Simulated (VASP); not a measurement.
# Lattice of NiAsRh (Zaccariniite) across functionals and dispersion corrections, part 2 of 3

How close do the usual functionals, with and without dispersion, come to the cell of NiAsRh (Zaccariniite)? The start is a cell from a database of measured crystal structures.

VASP 6.6.1, plane waves and PAW; the level of theory is named at each step.

Still holding for the runs below: The k-mesh is coarse for a metal.

So far. Step 2 (Relaxation with PBEsol): It ends with a largest force of 0.005 eV/Å and a pressure of 0.03 GPa. The volume lies -0.2 % from that of the database's start, which holds the thermal and zero-point expansion of its experiment. The conventional cell has a = 3.558 and c = 6.116 Å.

### Step 3. Relaxation with LDA

This step: LDA, spin-polarised from a ferromagnetic start; plane waves and PAW (Ni, As, Rh_pv) (VASP 6.6.1).

LDA, the lowest rung, knows the local density alone.

The input, INCAR:

```
SYSTEM = NiAsRh
PREC = Accurate
ENCUT = 520
EDIFF = 1E-06
NELM = 100
ISMEAR = -1
SIGMA = 0.05
LREAL = .FALSE.
ALGO = Normal
GGA = CA
NBANDS = 42
ISPIN = 2
MAGMOM = 1 1 0 0 0.6 0.6
LASPH = .TRUE.
LMAXMIX = 4
LORBIT = 11
LWAVE = .FALSE.
LCHARG = .FALSE.
KPAR = 2
IBRION = 2
NSW = 60
ISIF = 3
EDIFFG = -0.01
```

The input, POSCAR:

```
NiAsRh
1.0
    3.5498000000      0.0000000000      0.0000000000
    0.0000000000      3.5498000000      0.0000000000
    0.0000000000      0.0000000000      6.1573000000
Ni As Rh
2 2 2
Direct
    0.0000000000      0.0000000000      0.0000000000
    0.5000000000      0.5000000000      0.0000000000
    0.5000000000      0.0000000000      0.7508000000
    0.0000000000      0.5000000000      0.2492000000
    0.5000000000      0.0000000000      0.3604000000
    0.0000000000      0.5000000000      0.6396000000
```

The input, KPOINTS:

```
Automatic mesh
0
Gamma
6 6 3
0 0 0
```

The projector-augmented-wave data sets are Ni, As and Rh_pv (PBE family, release 64).

On the command line:

```bash
$ mpirun -np 2 vasp_std
```

Log:

```text
[banner, memory and clock lines left out]
running    2 mpi-ranks, on    1 nodes
 distrk:  each k-point on    1 cores,    2 groups
 distr:  one band on    1 cores,    1 groups

 POSCAR found type information on POSCAR NiAsRh
 POSCAR found :  3 types and       6 ions
 [... a notice as in an earlier step ...]

 LDA part: xc-table for (Slater(with rela. corr.)+CA(PZ))
 , standard interpolation
 POSCAR, INCAR and KPOINTS ok, starting setup
 FFT: planning ... GRIDC
 FFT: planning ... GRID_SOFT
 FFT: planning ... GRID
 WAVECAR not read
 entering main loop
       N       E                     dE             d eps       ncg     rms          rms(c)
DAV:   1     0.604658321073E+03    0.60466E+03   -0.30172E+04  3544   0.168E+03
DAV:   2    -0.656708319458E+00   -0.60532E+03   -0.57678E+03  3408   0.457E+02
DAV:   3    -0.453629476908E+02   -0.44706E+02   -0.42067E+02  3692   0.133E+02
DAV:   4    -0.466107797430E+02   -0.12478E+01   -0.12353E+01  3880   0.219E+01
DAV:   5    -0.466445766567E+02   -0.33797E-01   -0.33780E-01  4606   0.368E+00    0.245E+01
DAV:   6    -0.520818887345E+02   -0.54373E+01   -0.53949E+01  4100   0.113E+02    0.281E+01
DAV:   7    -0.442120363134E+02    0.78699E+01   -0.17890E+01  4140   0.808E+01    0.588E+00
DAV:   8    -0.441286523551E+02    0.83384E-01   -0.27354E+00  3848   0.102E+01    0.407E+00
DAV:   9    -0.441010032366E+02    0.27649E-01   -0.29796E-01  4104   0.450E+00    0.181E+00
DAV:  10    -0.440794481960E+02    0.21555E-01   -0.12970E-01  4242   0.556E+00    0.568E-01
DAV:  11    -0.440779817218E+02    0.14665E-02   -0.94708E-03  4476   0.126E+00    0.274E-01
DAV:  12    -0.440778670980E+02    0.11462E-03   -0.52782E-04  4010   0.198E-01    0.152E-01
DAV:  13    -0.440778733662E+02   -0.62682E-05   -0.35225E-05  4192   0.538E-02    0.825E-02
DAV:  14    -0.440778422272E+02    0.31139E-04   -0.53139E-05  4368   0.114E-01    0.261E-02
DAV:  15    -0.440778388885E+02    0.33387E-05   -0.10281E-05  4562   0.326E-02    0.824E-03
DAV:  16    -0.440778385469E+02    0.34160E-06   -0.78655E-07  1814   0.110E-02
   1 F= -.44077839E+02 E0= -.44074117E+02  d E =-.440778E+02  mag=     0.0001
 curvature:   0.00 expect dE= 0.000E+00 dE for cont linesearch  0.000E+00
 trial: gam= 0.00000 g(F)=  0.168E-01 g(S)=  0.164E+00 ort = 0.000E+00 (trialstep = 0.100E+01)
 search vector abs. value=  0.181E+00
 bond charge predicted
       N       E                     dE             d eps       ncg     rms          rms(c)
DAV:   1    -0.479188011172E+02   -0.38410E+01   -0.57281E+01  3600   0.679E+01    0.180E+01
DAV:   2    -0.446907762774E+02    0.32280E+01   -0.18912E+01  3740   0.451E+01    0.564E+00
DAV:   3    -0.443994067663E+02    0.29137E+00   -0.36404E+00  4152   0.298E+01    0.620E+00
DAV:   4    -0.440834441614E+02    0.31596E+00   -0.10366E+00  4592   0.141E+01    0.176E+00
DAV:   5    -0.440313038268E+02    0.52140E-01   -0.96101E-02  3488   0.178E+00    0.806E-01
DAV:   6    -0.440274676039E+02    0.38362E-02   -0.71461E-03  4372   0.644E-01    0.359E-01
DAV:   7    -0.440271004344E+02    0.36717E-03   -0.21455E-03  3900   0.383E-01    0.571E-02
DAV:   8    -0.440271167471E+02   -0.16313E-04   -0.22600E-04  4324   0.119E-01    0.230E-02
DAV:   9    -0.440271161342E+02    0.61292E-06   -0.13338E-05  3558   0.269E-02    0.748E-03
DAV:  10    -0.440271155906E+02    0.54363E-06   -0.61570E-07  2004   0.104E-02
   2 F= -.44027116E+02 E0= -.44022918E+02  d E =0.507230E-01  mag=     0.0000
[...]
3 F= -.44115542E+02 E0= -.44111702E+02  d E =-.377034E-01  mag=    -0.0000
[...]
4 F= -.44115546E+02 E0= -.44111704E+02  d E =-.377075E-01  mag=     0.0000
[...]
5 F= -.44117461E+02 E0= -.44113567E+02  d E =-.191516E-02  mag=    -0.0000
[...]
6 F= -.44117696E+02 E0= -.44113815E+02  d E =-.215029E-02  mag=    -0.0000
[...]
7 F= -.44117720E+02 E0= -.44113852E+02  d E =-.231842E-04  mag=     0.0000
[...]
8 F= -.44117735E+02 E0= -.44113863E+02  d E =-.388078E-04  mag=    -0.0000
 curvature:  -0.27 expect dE=-0.187E-04 dE for cont linesearch -0.180E-06
 trial: gam= 0.50864 g(F)=  0.165E-04 g(S)=  0.540E-04 ort =-0.104E-04 (trialstep = 0.771E+00)
 search vector abs. value=  0.101E-03
 bond charge predicted
       N       E                     dE             d eps       ncg     rms          rms(c)
DAV:   1    -0.441177109766E+02    0.24221E-04   -0.13857E-02  3844   0.125E+00    0.650E-02
DAV:   2    -0.441177955246E+02   -0.84548E-04   -0.16348E-03  3692   0.314E-01    0.371E-02
DAV:   3    -0.441177919500E+02    0.35746E-05   -0.13956E-04  4608   0.169E-01    0.447E-02
DAV:   4    -0.441177681777E+02    0.23772E-04   -0.10093E-04  4360   0.159E-01    0.134E-02
DAV:   5    -0.441177659864E+02    0.21914E-05   -0.11934E-05  4588   0.360E-02    0.323E-03
DAV:   6    -0.441177659503E+02    0.36035E-07   -0.60387E-07  1712   0.621E-03
   9 F= -.44117766E+02 E0= -.44113901E+02  d E =-.307680E-04  mag=     0.0000
 trial-energy change:   -0.000031  1 .order   -0.000032   -0.000050   -0.000014
 step:   1.0648(harm=  1.0648)  dis= 0.00123  next Energy=   -44.117770 (dE=-0.347E-04)
 reached required accuracy - stopping structural energy minimisation
```

Elapsed: 2.4 min, on 2 MPI ranks of Intel Xeon 6975P-C (Granite Rapids), shared host; peak memory 0.49 GiB; 4.8 min of CPU time.

Parts of OUTCAR (step 3):

```text
 Found     20 irreducible k-points:

   NELECT =      60.0000    total number of electrons

 E-fermi :  10.7574

 spin component 1
 k-point     1 :       0.0000    0.0000    0.0000
  band No.  band energies     occupation
    ...
     27       9.5397      1.00000
     28       9.6122      1.00000
     29       9.6531      1.00000
     30       9.6531      1.00000
     31      10.2649      0.99995
     32      13.1404      0.00000
     33      13.3284      0.00000
     34      13.3284      0.00000
     35      14.6824      0.00000
     36      15.0512      0.00000
    ...

 k-point     2 :       0.1667    0.0000    0.0000
  band No.  band energies     occupation
    ...
     26       9.4213      1.00000
     27       9.4587      1.00000
     28       9.6083      1.00000
     29       9.6931      1.00000
     30       9.8636      1.00000
     31      10.9888      0.00968
     32      12.0129      0.00000
     33      13.5091      0.00000
     34      13.5404      0.00000
     35      14.7954      0.00000
    ...

 k-point     3 :       0.3333    0.0000    0.0000
  band No.  band energies     occupation
    ...
     26       9.2717      1.00000
     27       9.4885      1.00000
     28       9.5378      1.00000
     29       9.5682      1.00000
     30       9.8573      1.00000
     31      11.5840      0.00000
     32      11.8277      0.00000
     33      12.8236      0.00000
     34      14.0890      0.00000
     35      15.3818      0.00000
    ...

 k-point     4 :       0.5000    0.0000    0.0000
  band No.  band energies     occupation
    ...
     26       9.2130      1.00000
     27       9.3898      1.00000
     28       9.3898      1.00000
     29       9.8109      1.00000
     30       9.8109      1.00000
     31      11.3074      0.00002
     32      11.3074      0.00002
     33      14.1591      0.00000
     34      14.1591      0.00000
     35      15.8643      0.00000
    ...

  Total       -0.0095841     -0.0095841     -0.0459327      0.0000000      0.0000000      0.0000000
  in kB       -0.2023461     -0.2023461     -0.9697675      0.0000000      0.0000000      0.0000000
  external PRESSURE =      -0.4581532 kB  Pullay stress =       0.0000000 kB

  energy-cutoff  :      520.00
  volume of cell :       75.89
      direct lattice vectors                 reciprocal lattice vectors
     3.535094639  0.000000000  0.000000000     0.282877858  0.000000000  0.000000000
     0.000000000  3.535094639 -0.000000000     0.000000000  0.282877858  0.000000000
     0.000000000 -0.000000000  6.072439194     0.000000000  0.000000000  0.164678471

 POSITION                                       TOTAL-FORCE (eV/Angst)
 -----------------------------------------------------------------------------------
      0.00000     -0.00000      0.00000        -0.000000      0.000000      0.000000
      1.76755      1.76755     -0.00000        -0.000000     -0.000000      0.000000
      1.76755     -0.00000      4.54657        -0.000000      0.000000     -0.004384
      0.00000      1.76755      1.52587        -0.000000     -0.000000      0.004384
      1.76755     -0.00000      2.19273         0.000000      0.000000     -0.000898
      0.00000      1.76755      3.87971        -0.000000     -0.000000      0.000898
 -----------------------------------------------------------------------------------
    total drift:                                0.000000      0.000000      0.000000

  FREE ENERGIE OF THE ION-ELECTRON SYSTEM (eV)
  ---------------------------------------------------
  free  energy   TOTEN  =       -44.1177659503 eV

  energy  without entropy=      -44.1100369844  energy(sigma->0) =      -44.11390147

 total charge
# of ion       s       p       d       tot
------------------------------------------
    1        0.453   0.598   8.566   9.617
    2        0.453   0.598   8.566   9.617
    3        1.179   1.542   0.157   2.879
    4        1.179   1.542   0.157   2.879
    5        0.286   6.249   7.373  13.908
    6        0.286   6.249   7.373  13.908
--------------------------------------------------
tot          3.837  16.777  32.192  52.806

 magnetization (x)
# of ion       s       p       d       tot
------------------------------------------
    1        0.000  -0.000   0.000   0.000
    2        0.000  -0.000   0.000   0.000
    3       -0.000  -0.000  -0.000  -0.000
    4       -0.000  -0.000  -0.000  -0.000
    5        0.000  -0.000  -0.000   0.000
    6        0.000  -0.000  -0.000   0.000
--------------------------------------------------
tot          0.000  -0.000  -0.000   0.000

[... 9 parts as in an earlier step ...]

[... 4 further parts left out ...]
```

The PAW data sets were made with PBE, though LDA sets exist; this is a small mismatch.

Relaxation path:

```tsv
step	energy less that of the first step (eV)	largest force (eV/Å)	pressure (GPa)	volume (Å³)
1	0.0000	0.3714	-5.13	77.59
2	0.0507	0.2449	10.13	73.03
3	-0.0377	0.1845	0.40	75.72
4	-0.0377	0.1799	0.48	75.69
5	-0.0396	0.0739	0.03	75.89
6	-0.0399	0.0218	0.13	75.84
7	-0.0399	0.0059	-0.16	75.93
8	-0.0399	0.0127	-0.08	75.90
9	-0.0399	0.0044	-0.05	75.89
```

```tsv
conventional cell, symmetrised	before	after	change
a (Å)	3.550	3.535	-0.4 %
b (Å)	3.550	3.535	-0.4 %
c (Å)	6.157	6.072	-1.4 %
volume (Å³/atom)	12.93	12.65	-2.2 %
```

The atoms that moved most (Å, as changes of fractional coordinates times the final cell):

```tsv
atom	dx	dy	dz	length
As3	0.000	0.000	-0.013	0.013
As4	0.000	0.000	0.013	0.013
```

Final coordinates:

```xyz
6
Lattice="3.5351 0.0000 0.0000 0.0000 3.5351 0.0000 0.0000 0.0000 6.0724" Properties=species:S:1:pos:R:3 pbc="T T T"
Ni    0.0000    0.0000    0.0000
Ni    1.7675    1.7675    0.0000
As    1.7675    0.0000    4.5466
As    0.0000    1.7675    1.5259
Rh    1.7675    0.0000    2.1927
Rh    0.0000    1.7675    3.8797
```

This step gave:

| Item | Value |
| --- | --- |
| free energy (TOTEN) | -44.12 eV |
| energy at zero smearing | -44.11 eV |
| Fermi energy | 10.76 eV |
| pressure | -0.04582 GPa |
| SCF cycles over all ionic steps | 75 |

It ends at 12.65 Å³/atom, -2.2 % from the start, with -0.05 GPa left. The conventional cell has a = 3.535 and c = 6.072 Å.

### Step 4. Relaxation with PBE

This step: PBE, spin-polarised from a ferromagnetic start; plane waves and PAW (Ni, As, Rh_pv) (VASP 6.6.1).

PBE, the usual starting point, adds the gradient of the density.

INCAR: that of step 3 with these lines changed.

```diff
@@ -9,3 +9,3 @@
 ALGO = Normal
-GGA = CA
+GGA = PE
 NBANDS = 42
```

POSCAR is that of step 3.

KPOINTS is that of step 3.

On the command line:

```bash
$ mpirun -np 2 vasp_std
```

Log:

```text
[banner, memory and clock lines left out]
running    2 mpi-ranks, on    1 nodes
[...]
LDA part: xc-table for (Slater+PW92), standard interpolation
 POSCAR, INCAR and KPOINTS ok, starting setup
[...]
entering main loop
       N       E                     dE             d eps       ncg     rms          rms(c)
DAV:   1     0.610713177897E+03    0.61071E+03   -0.30273E+04  3552   0.168E+03
DAV:   2     0.639060838777E+01   -0.60432E+03   -0.57565E+03  3408   0.457E+02
DAV:   3    -0.377389887390E+02   -0.44130E+02   -0.41555E+02  3678   0.132E+02
DAV:   4    -0.389517853585E+02   -0.12128E+01   -0.12012E+01  3872   0.216E+01
[...]
DAV:  14    -0.370987225947E+02    0.12567E-04   -0.22801E-05  4430   0.709E-02    0.176E-02
DAV:  15    -0.370987202154E+02    0.23792E-05   -0.67148E-06  4492   0.196E-02    0.505E-03
DAV:  16    -0.370987196664E+02    0.54905E-06   -0.62227E-07  1796   0.104E-02
   1 F= -.37098720E+02 E0= -.37095028E+02  d E =-.370987E+02  mag=     0.0000
[... from here on, the cycles between the ionic steps are left out ...]
   2 F= -.37054904E+02 E0= -.37050673E+02  d E =0.438155E-01  mag=     0.0000
   3 F= -.37182714E+02 E0= -.37178929E+02  d E =-.839947E-01  mag=    -0.0000
   4 F= -.37182723E+02 E0= -.37178942E+02  d E =-.840032E-01  mag=    -0.0000
   5 F= -.37187229E+02 E0= -.37183388E+02  d E =-.450627E-02  mag=     0.0000
   6 F= -.37187302E+02 E0= -.37183468E+02  d E =-.457890E-02  mag=    -0.0000
   7 F= -.37187433E+02 E0= -.37183599E+02  d E =-.131526E-03  mag=    -0.0000
   8 F= -.37187436E+02 E0= -.37183602E+02  d E =-.134066E-03  mag=     0.0000
   9 F= -.37187491E+02 E0= -.37183662E+02  d E =-.551838E-04  mag=     0.0000
 trial-energy change:   -0.000055  1 .order   -0.000065   -0.000146    0.000016
 step:   0.6311(harm=  0.6640)  dis= 0.00097  next Energy=   -37.187492 (dE=-0.564E-04)
 reached required accuracy - stopping structural energy minimisation
```

The job ended after 2.9 min (2 MPI ranks; peak memory 0.56 GiB).

OUTCAR, selected parts (step 4):

```text
  Total        0.0081720      0.0081720      0.0295532      0.0000000     -0.0000000      0.0000000
  in kB        0.1622602      0.1622602      0.5867972      0.0000000     -0.0000000      0.0000000
  external PRESSURE =       0.3037725 kB  Pullay stress =       0.0000000 kB

 POSITION                                       TOTAL-FORCE (eV/Angst)
 -----------------------------------------------------------------------------------
      0.00000      3.61189      0.00000        -0.000000     -0.000000      0.000000
      1.80595      1.80595      0.00000        -0.000000      0.000000      0.000000
      1.80595     -0.00000      4.62719        -0.000000     -0.000000      0.003180
      0.00000      1.80595      1.55807        -0.000000      0.000000     -0.003180
      1.80595     -0.00000      2.23784         0.000000      0.000000     -0.005844
      0.00000      1.80595      3.94741        -0.000000     -0.000000      0.005844
 -----------------------------------------------------------------------------------
    total drift:                                0.000000      0.000000      0.000000

  FREE ENERGIE OF THE ION-ELECTRON SYSTEM (eV)
  ---------------------------------------------------
  free  energy   TOTEN  =       -37.1874910002 eV

  energy  without entropy=      -37.1798334381  energy(sigma->0) =      -37.18366222

 magnetization (x)
# of ion       s       p       d       tot
------------------------------------------
    1        0.000  -0.000   0.000  -0.000
    2        0.000  -0.000   0.000  -0.000
    3        0.000   0.000   0.000   0.000
    4        0.000   0.000   0.000   0.000
    5        0.000  -0.000  -0.000   0.000
    6        0.000  -0.000  -0.000   0.000
--------------------------------------------------
tot          0.000  -0.000   0.000   0.000

[... 2 parts as in an earlier step ...]

[... 2 further parts left out ...]
[key lines of the parts left out:]
E-fermi :  10.0814
```

The steps of the relaxation:

```tsv
step	energy less that of the first step (eV)	largest force (eV/Å)	pressure (GPa)	volume (Å³)
1	0.0000	0.5067	8.04	77.59
2	0.0438	0.1040	-8.99	85.10
3	-0.0840	0.1938	-0.48	80.81
4	-0.0840	0.1991	-0.34	80.75
5	-0.0885	0.0581	0.20	80.61
6	-0.0886	0.0278	0.12	80.62
7	-0.0887	0.0183	-0.11	80.72
8	-0.0887	0.0176	-0.14	80.73
9	-0.0888	0.0058	0.03	80.69
```

```tsv
conventional cell, symmetrised	before	after	change
a (Å)	3.550	3.612	+1.7 %
b (Å)	3.550	3.612	+1.7 %
c (Å)	6.157	6.185	+0.5 %
volume (Å³/atom)	12.93	13.45	+4.0 %
```

The atoms that moved most (Å, as changes of fractional coordinates times the final cell):

```tsv
atom	dx	dy	dz	length
As3	0.000	0.000	-0.017	0.017
As4	0.000	0.000	0.017	0.017
Rh5	0.000	0.000	0.009	0.009
Rh6	0.000	0.000	-0.009	0.009
```

Final coordinates:

```xyz
6
Lattice="3.6119 0.0000 0.0000 0.0000 3.6119 0.0000 0.0000 0.0000 6.1853" Properties=species:S:1:pos:R:3 pbc="T T T"
Ni    0.0000    0.0000    0.0000
Ni    1.8059    1.8059    0.0000
As    1.8059    0.0000    4.6272
As    0.0000    1.8059    1.5581
Rh    1.8059    0.0000    2.2378
Rh    0.0000    1.8059    3.9474
```

It ends at 13.45 Å³/atom, +4.0 % from the start, with 0.03 GPa left. The conventional cell has a = 3.612 and c = 6.185 Å.

(Part 2 of 3 ends here.)

[Lines on the potential files, build, host, timing and source positions are cut from VASP's logs without a mark.]

[Logs are printed without paths, hosts, clocks, repeated set-up lines and the standing remarks that a program may print on its own settings, such as how far it seeks lower states.]

[Hosts, paths, dates, database ids (printed as entryN), source tags and the programs' standing remarks are cut or masked in the printed files.]

[A measured line is paired with the nearest computed mode of its activity, which favours agreement.]

[In band tables of VASP the shares of atoms and orbitals are scaled to a sum of 1 inside the atoms' spheres.]
